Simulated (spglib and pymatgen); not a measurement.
# TaNiB$_{2}$: a form to analyse

Space group Pnma (No. 62); a = 5.9975 Å, b = 3.1077 Å, c = 8.1381 Å, α = β = γ = 90.00°

```json
[
 {"atom": "Ta", "site": "4c", "symmetry": ".m.", "x": "0.1329", "y": "0.2500", "z": "0.8672"},
 {"atom": "Ni", "site": "4c", "symmetry": ".m.", "x": "0.0008", "y": "0.2500", "z": "0.3843"},
 {"atom": "B", "site": "4c", "symmetry": ".m.", "x": "0.1717", "y": "0.2500", "z": "0.1683"},
 {"atom": "B", "site": "4c", "symmetry": ".m.", "x": "0.2410", "y": "0.2500", "z": "0.5757"}
]
```

Q: Which reflections appear in the electron diffraction pattern down [211]?

A: one of each Friedel pair, out to 0.99 1/Å (kinematic intensities, thin crystal, no double diffraction; above 0.5 % of the strongest):

```csv
hkl,g (1/Å),d (Å),I (%)
1 0 -2,0.297,3.367,60
0 1 -1,0.344,2.903,29
1 -1 -1,0.383,2.613,43
1 1 -3,0.517,1.934,100
2 -1 -3,0.592,1.689,54
2 0 -4,0.594,1.684,12
2 1 -5,0.770,1.299,2.1
1 2 -4,0.827,1.210,1.9
3 -1 -5,0.855,1.169,10
3 0 -6,0.891,1.122,17
1 -3 1,0.987,1.013,9.0
```

Structure: Materials Project mp-22709, relaxed with DFT. By spglib and pymatgen, symprec 0.01 Å.
